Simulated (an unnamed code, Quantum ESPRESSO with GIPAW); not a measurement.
# 23Na assignment in Na3WClO4

The values are calculated: DFT, PBEsol, plane-wave PAW (pslibrary 1.0.0 recipes), scalar-relativistic, GIPAW shieldings (Quantum ESPRESSO with GIPAW, a patched development version); field gradients by the unnamed code. Shieldings are without the macroscopic shape term, which is common to all sites.

```
W Cl Na O
1.0
     7.51810    0.00000    0.00000
     0.00000    7.51810    0.00000
     0.00000    0.00000    5.36000
W Cl Na O
2 2 6 8
Direct
  0.50000 0.50000 0.50000
  0.00000 0.00000 0.50000
  0.00000 0.50000 0.15530
  0.50000 0.00000 0.84470
  0.75000 0.75000 0.00000
  0.25000 0.75000 0.00000
  0.25000 0.25000 0.00000
  0.75000 0.25000 0.00000
  0.00000 0.50000 0.64025
  0.50000 0.00000 0.35975
  0.00000 0.81028 0.69917
  0.68972 0.50000 0.69917
  0.00000 0.18972 0.69917
  0.31028 0.50000 0.69917
  0.50000 0.68972 0.30083
  0.18972 0.00000 0.30083
  0.50000 0.31028 0.30083
  0.81028 0.00000 0.30083
```

The cell is an entry of the Crystallography Open Database; it need not be the form that is stable at ambient conditions. The coordinates shown are those after relaxation (atoms relaxed).

The Na sites:

```csv
site,atom no.,atoms in cell,site symmetry,surroundings,bonds (Å)
Na(1),5,4,2/m,NaO4Cl2,2.52 to 2.79
Na(2),9,2,4mm,NaO4Cl2,2.35 to 2.76
```

The lines to be assigned:

```csv
line,σ_iso (ppm),relative area,span (ppm),skew,|C_Q| (MHz),η_Q
A,549.8,2,25.7,0.89,1.25,0.50
B,531.2,1,25.5,1.00,1.23,0.00
```

Simulated spectrum: 23Na fast MAS, 14.1 T (158.9 MHz), central transition to second order, lines broadened by 0.8 ppm; the axis counts ppm from the isotropic position of the most shielded site, as −Δσ; rigid lattice, with dipolar and J couplings and satellite transitions left out.

offset (ppm), intensity and a bar:
```
     22.2       0.00 
     21.2       0.00 
     20.3       0.01 
     19.3       0.01 
     18.5       0.16 #####
     17.8       0.55 #################
     17.5       0.52 ################
     16.6       0.49 ###############
     15.7       0.14 ####
     14.8       0.03 #
     13.9       0.01 
     13.0       0.00 
     12.0       0.00 
     11.1       0.00 
     10.2       0.00 
      9.3       0.00 
      8.4       0.00 
      7.4       0.00 
      6.6       0.00 
      5.6       0.00 
      4.7       0.00 
      3.8       0.00 
      2.9       0.00 
      1.9       0.01 
      1.0       0.02 #
      0.1       0.15 #####
     -0.8       0.78 #######################
     -1.5       1.00 ##############################
     -1.7       0.99 ##############################
     -2.6       0.61 ##################
     -3.6       0.17 #####
     -4.5       0.03 #
     -5.4       0.01 
     -6.3       0.00 
     -7.2       0.00 
     -8.1       0.00
```

Most prominent maxima (ppm: height): 17.8: 0.55, -1.5: 1.00.

Assign each line to a crystallographic site.

The calculated assignment is A is Na(1) (NaO4Cl2); B is Na(2) (NaO4Cl2). The areas settle A and B, whose multiplicities are unique. Na(2) lies on an axis of order three or more, which demands η_Q = 0 and an axial or isotropic tensor.

Measured cost of this study's runs, whether or not they are used above (PBEsol, Na3WClO4, 18 atoms), on shared hosts:

| program | run | k-mesh | cutoff | hardware | runs | wall time |
| --- | --- | --- | --- | --- | --- | --- |
| unnamed code | SCF and fields at the nuclei | 3×3×3 | 420 eV | 8 threads of Arm Neoverse N1 | 1 | 4.5 s |

Each time is that of one step. Some steps read the files of earlier runs, which need not all be listed here.

[Banner, clock, file and message-heading lines were taken out of the pw.x and gipaw.x logs.]

[Logs are printed without paths, hosts, clocks, repeated set-up lines and the standing remarks that a program may print on its own settings, such as how far it seeks lower states.]

[Hosts, paths, dates, database ids (printed as entryN), source tags and the programs' standing remarks are cut or masked in the printed files.]

[This study's Quantum ESPRESSO runs used a patched development version (8.0dev).]
